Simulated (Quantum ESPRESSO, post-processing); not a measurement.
# Complex bands of RbSrBr3 (cubic perovskite type) under compression and tension, part 4 of 4

How does squeezing or stretching RbSrBr3 (cubic perovskite type) change its quality as a tunnel barrier?

Quantum ESPRESSO 7.5; plane-wave DFT, PBE, GBRV ultrasoft pseudopotentials.

So far. Step 6 (SCF with pw.x, a = 6.001 Å): The run needed 8 iterations to bring the estimated error under 1e-09 Ry.

The structure was built from a prototype and need not be the compound's stable phase.

## Step 10: Ground state, a = 6.361 Å

The input, a4.scf.in:

```
&control
  prefix = 'a4.scf'
  outdir = './out'
  pseudo_dir = './pseudo'
  calculation = 'scf'
  tprnfor = .true.
/
&system
  ibrav = 0
  nat = 5
  ntyp = 3
  ecutwfc = 40
  ecutrho = 200
  occupations = 'fixed'
  nbnd = 24
/
&electrons
  conv_thr = 1e-09
  mixing_beta = 0.6
  electron_maxstep = 120
/
ATOMIC_SPECIES
  Rb  85.4678  rb_pbe_v1.uspp.F.UPF
  Br  79.9040  br_pbe_v1.4.uspp.F.UPF
  Sr  87.6200  sr_pbe_v1.uspp.F.UPF
CELL_PARAMETERS angstrom
  6.36100000000000 0.00000000000000 0.00000000000000
  0.00000000000000 6.36100000000000 0.00000000000000
  0.00000000000000 0.00000000000000 6.36100000000000
ATOMIC_POSITIONS crystal
  Rb  0.000000000000 0.000000000000 0.000000000000
  Br  0.500000000000 0.500000000000 0.000000000000
  Sr  0.500000000000 0.500000000000 0.500000000000
  Br  0.500000000000 0.000000000000 0.500000000000
  Br  0.000000000000 0.500000000000 0.500000000000
K_POINTS automatic
  4 4 4 0 0 0
```

The run is started by

```console
OMP_NUM_THREADS=1 mpirun -n 4 pw.x -nk 4 -in a4.scf.in > a4.scf.out
```

The program printed:

```text
[banner, memory and clock lines left out]
Program PWSCF v.7.5 starts
[...]
Message from routine setup:
[...]
number of electrons       =        40.00
     number of Kohn-Sham states=           24
     kinetic-energy cutoff     =      40.0000  Ry
     charge density cutoff     =     200.0000  Ry
[...]
number of k points=    10
[...]
Dense  grid:    82951 G-vectors     FFT dimensions: (  60,  60,  60)
[...]
negative rho (up, down):  1.359E-01 0.000E+00
     Starting wfcs are   35 randomized atomic wfcs
[...]
negative rho (up, down):  1.345E-01 0.000E+00
[...]
estimated scf accuracy    <       0.19441771 Ry
[...]
negative rho (up, down):  1.360E-01 0.000E+00
[...]
estimated scf accuracy    <       0.01982975 Ry
[...]
negative rho (up, down):  1.371E-01 0.000E+00
[...]
estimated scf accuracy    <       0.00152127 Ry
[...]
negative rho (up, down):  1.371E-01 0.000E+00
[...]
estimated scf accuracy    <       0.00006023 Ry
[...]
negative rho (up, down):  1.370E-01 0.000E+00
[...]
estimated scf accuracy    <       0.00000189 Ry
[...]
negative rho (up, down):  1.369E-01 0.000E+00
[...]
estimated scf accuracy    <       0.00000010 Ry
[...]
negative rho (up, down):  1.369E-01 0.000E+00
[...]
estimated scf accuracy    <       0.00000002 Ry
[...]
negative rho (up, down):  1.369E-01 0.000E+00
[...]
estimated scf accuracy    <          2.1E-09 Ry
[...]
negative rho (up, down):  1.369E-01 0.000E+00
[...]
highest occupied, lowest unoccupied level (ev):     0.0253    3.6034
!    total energy              =    -264.54153468 Ry
     estimated scf accuracy    <          1.0E-10 Ry
[...]
one-electron contribution =     -78.20329661 Ry
     hartree contribution      =      48.74379500 Ry
     xc contribution           =    -109.73599224 Ry
     ewald contribution        =    -125.34604083 Ry
     convergence has been achieved in   9 iterations
     negative rho (up, down):  1.369E-01 0.000E+00
[...]
Total force =     0.000000     Total SCF correction =     0.000000
[...]
```

It took 17 s on 4 MPI ranks of Arm Neoverse V1, shared host; peak memory 0.64 GiB; 68 s of CPU time.

This step gave:

```
free energy                          : -3599.2709 eV
valence top, on the run's zero       : 0.02526 eV
conduction bottom, on the run's zero : 3.603 eV
gap by band count                    : 3.578 eV
```

## Step 11: Complex bands with pwcond.x, a = 6.361 Å

The input, a4.cbs.in:

```
&inputcond
  outdir = './out'
  prefixl = 'a4.scf'
  band_file = 'a4.cbs'
  ikind = 0
  ewind = 4.0
  epsproj = 1e-05
  nz1 = 7
  energy0 = 5.98
  denergy = -0.23
/
3
  0.00000000 0.00000000 1.00000000
  0.50000000 0.00000000 1.00000000
  0.50000000 0.50000000 1.00000000
31
```

The run is started by

```console
OMP_NUM_THREADS=1 mpirun -n 4 pwcond.x -in a4.cbs.in > a4.cbs.out
```

The program printed:

```text
[banner, memory and clock lines left out]
Program PWCOND v.7.5 starts
[citation notice left out]

[...]
./out/a4.scf.save/

[...]
negative rho (up, down):  1.369E-01 0.000E+00
     Reading collected, re-writing distributed wavefunctions

===== INPUT FILE containing the left lead =====

     GEOMETRY:

     lattice parameter (alat)  =      12.0205  a.u.
     the volume                =    1736.8919 (a.u.)^3
     the cross section         =     144.4936 (a.u.)^2
     l of the unit cell        =       1.0000 (alat)
[...]
-0.1357552   0.0000000  -0.6900000
  -0.1357552   0.0000000  -0.6900000
 Left moving states:
   k1(2pi/a)   k2(2pi/a)   E-Ef (eV)
   0.1357552   0.0000000  -0.6900000
   0.1357552   0.0000000  -0.6900000

---  E-Ef =   -0.9200000  k =    0.5000000   0.5000000
---  ie =         31  ik =          3
 Nchannels of the left tip =            3
 Right moving states:
   k1(2pi/a)   k2(2pi/a)   E-Ef (eV)
  -0.1594579   0.0000000  -0.9200000
  -0.3633593   0.0000000  -0.9200000
  -0.3633593   0.0000000  -0.9200000
 Left moving states:
   k1(2pi/a)   k2(2pi/a)   E-Ef (eV)
   0.1594578   0.0000000  -0.9200000
   0.3633574   0.0000000  -0.9200000
   0.3633574   0.0000000  -0.9200000

[...]
```

Elapsed: 14 min, on 4 MPI ranks; peak memory 0.58 GiB; 57 min of CPU time.

Read from the output:

- peak of the smallest κ at the zone centre: 0.303 Å⁻¹
- peak of the smallest κ at (1/2, 0): 0.348 Å⁻¹
- peak of the smallest κ at (1/2, 1/2): 0.381 Å⁻¹

K across = (0, 0) in the cell's reciprocal vectors; values within 0.0025 1/Å of each other count once, columns are sorted by size at each energy, a dash where no further value was kept. Im kz of the slowest decaying states against energy, zero at the highest filled level of the SCF mesh:

| energy (eV) | decay 1 (Å⁻¹) | decay 2 (Å⁻¹) | decay 3 (Å⁻¹) |
| --- | --- | --- | --- |
| -0.92 | 0.174 | 0.244 | 0.32 |
| -0.69 | 0.119 | 0.223 | 0.366 |
| -0.23 | 0.04 | 0.089 | 0.299 |
| 0.00 | 0.178 | 0.323 | 0.46 |
| 0.46 | 0.257 | 0.446 | 0.527 |
| 0.69 | 0.276 | 0.477 | 0.531 |
| 1.15 | 0.298 | 0.51 | 0.526 |
| 1.38 | 0.302 | 0.517 | 0.612 |
| 1.61 | 0.303 | 0.51 | 0.52 |
| 2.07 | 0.296 | 0.484 | 0.517 |
| 2.30 | 0.287 | 0.468 | 0.51 |
| 2.76 | 0.254 | 0.432 | 0.49 |
| 2.99 | 0.226 | 0.413 | 0.476 |
| 3.45 | 0.115 | 0.374 | 0.441 |
| 3.68 | 0.356 | 0.419 | 0.525 |
| 3.91 | 0.337 | 0.393 | 0.507 |
| 4.37 | 0.299 | 0.327 | 0.462 |
| 4.60 | 0.278 | 0.283 | 0.435 |
| 5.06 | 0.136 | 0.229 | 0.288 |
| 5.29 | 0.198 | 0.329 | 0.435 |
| 5.75 | 0.09 | 0.204 | 0.33 |
| 5.98 | 0.19 | 0.215 | 0.366 |

## Step 12: The series side by side

Energy, gap and decay by lattice constant:

| a (Å) | energy over the lowest (eV a cell) | gap on the mesh (eV) | slowest κ at mid-gap (1/Å) | at k across | peak of κ at the zone centre (1/Å) |
| --- | --- | --- | --- | --- | --- |
| 5.641 | 0.448 | 4.17 | 0.285 | the zone centre | 0.286 |
| 5.821 | 0.098 | 4.02 | 0.292 | the zone centre | 0.292 |
| 6.001 | 0.000 | 3.87 | 0.296 | the zone centre | 0.296 |
| 6.181 | 0.086 | 3.73 | 0.300 | the zone centre | 0.300 |
| 6.361 | 0.304 | 3.58 | 0.301 | the zone centre | 0.303 |

## Step 13: The arithmetic

Through 10 Å of barrier T ∝ exp(−2κd) is exp(−20 × 0.285) = 0.0033 at a = 5.641 Å and exp(−20 × 0.301) = 0.0024 at 6.361 Å, interfaces aside.

## Step 14: Results

| Quantity | Value |
| --- | --- |
| lattice constant of least energy | 5.997 Å |
| at a = 5.641 Å: gap, slowest decay at mid-gap | 4.17 eV, 0.285 1/Å |
| at a = 5.821 Å: gap, slowest decay at mid-gap | 4.02 eV, 0.292 1/Å |
| at a = 6.001 Å: gap, slowest decay at mid-gap | 3.87 eV, 0.296 1/Å |
| at a = 6.181 Å: gap, slowest decay at mid-gap | 3.73 eV, 0.300 1/Å |
| at a = 6.361 Å: gap, slowest decay at mid-gap | 3.58 eV, 0.301 1/Å |

In words: At a = 6.001 Å, the point nearest the energy minimum, the gap is 3.87 eV and the slowest state decays with κ = 0.296 1/Å at mid-gap (PBE, GBRV ultrasoft). A third-order Birch-Murnaghan fit puts the least energy at a = 5.997 Å. As the lattice grows from 5.64 to 6.36 Å the gap falls (4.17 to 3.58 eV) and the slowest decay at mid-gap rises (0.285 to 0.301 1/Å). Of the three points across the current, the slowest decay belongs to the zone centre throughout. In a two-band model κ at mid-gap is 0.5123 √(m* E_g/4) with m* in electron masses; the values here ask for m* of 0.30 to 0.39, while κ/E_g runs from 0.068 to 0.084 1/(Å eV). κ at mid-gap is interpolated between grid points. Where the gap is indirect this mass is a fitting number, not a band mass. The cubic structure is imposed; its stability was not tested, and many such compounds tilt or take other structures. Only three points across the current were solved, and the gap is that of the SCF mesh. A semilocal gap is too small, and so are decay constants deep inside it. Spin-orbit coupling is left out; depending on the atoms that carry the levels of interest, it can split and shift them by tens to hundreds of meV.

[Logs are printed without paths, hosts, clocks, repeated set-up lines and the standing remarks that a program may print on its own settings, such as how far it seeks lower states.]

[Hosts, paths, dates, database ids (printed as entryN), source tags and the programs' standing remarks are cut or masked in the printed files.]

[Maps of the electrostatic potential energy from the unnamed code leave out the sawtooth potential of an applied field or a dipole correction, so their vacuum need not be flat; planar profiles and work functions include it.]
